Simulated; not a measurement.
Breaking a bond: SMILES N[SiH3] (H5NSi). The N2–H7 bond (N2 also carries H, Si; H7 carries nothing else) is pulled apart rigidly from the PBE0/def2-TZVP optimised geometry.

RKS-B3LYP = restricted B3LYP/cc-pVTZ run with an electronic-structure code; RKS-PBE = restricted PBE/cc-pVTZ run with an electronic-structure code; UKS-PBE = unrestricted PBE/cc-pVTZ; UKS-B3LYP = unrestricted B3LYP/cc-pVTZ; NEVPT2 = SC NEVPT2 on CASSCF(2,2)/cc-pVTZ, frozen core; UCCSD(T) = unnamed code with CCSD(T) on UHF/cc-pVTZ, frozen core; MRCISD+Q = unnamed code with FIC MRCISD+Q on CASSCF(2,2)/cc-pVTZ, frozen core.

Cost and agreement with MRCISD+Q over the 21 points of the scan, with MRCISD+Q as yardstick. Costs are rough ratios of core time on shared cores, each with its mean field (Kohn-Sham runs search longer for lower solutions than correlated ones do); the miss is the largest difference from MRCISD+Q of the curve after the mean shift, in mEh.

Which of them comes closest to MRCISD+Q within 20 times the cost of the cheapest?

NEVPT2, 2.1 mEh off at most.

| level | relative cost | largest difference |
|---|---|---|
| RKS-B3LYP | 1 | 60.8 |
| RKS-PBE | 1 | 43.9 |
| UKS-PBE | 2 | 4.7 |
| UKS-B3LYP | 3 | 3.9 |
| NEVPT2 | 7 | 2.1 |
| UCCSD(T) | 40 | 5.4 |

Costs within a factor of two of each other count as equal.

The restricted form behind RKS-B3LYP, RKS-PBE keeps the bonding electrons paired and can't separate into open-shell fragments. The unrestricted determinant behind UKS-PBE is spin-contaminated at 2.03 to 3.51 Å (<S²> up to 1.0, against 0.00 for a pure singlet). The unrestricted determinant behind UKS-B3LYP is spin-contaminated at 1.84 to 3.51 Å (<S²> up to 1.0, against 0.00 for a pure singlet). The unrestricted determinant behind UCCSD(T) is spin-contaminated at 1.51 to 3.51 Å (<S²> up to 1.0, against 0.00 for a pure singlet).
